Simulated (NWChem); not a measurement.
Isomers of CH₅GeNOSi, each optimised at PBE0/def2-SVP with NWChem, gas phase unless a solvent is named. Flexible species stand in one conformer each, which need not be the lowest.  Relative energies count from the lowest isomer at each level and are electronic, without zero-point energy, on those geometries.

A: O=C=N[SiH2][GeH3]
B: [GeH3][C]1=N[SiH2]O1
C: C(#N)[O][GeH2][SiH3]
D: C1=[N][GeH2][SiH2]O1

```csv
quantity,A,B,C,D
"relative energy, PBE0/def2-SVP (kcal/mol)",0.0,32.4,39.5,8.1
"relative energy, PBE/def2-TZVP (kcal/mol)",0.0,27.7,37.4,6.9
"relative energy, B3LYP/def2-TZVP (kcal/mol)",0.0,28.9,36.4,9.2
"relative energy, r2SCAN/def2-TZVP (kcal/mol)",0.0,26.8,38.1,6.3
"dipole (D), PBE0/def2-SVP",2.15,1.02,5.27,1.90
```
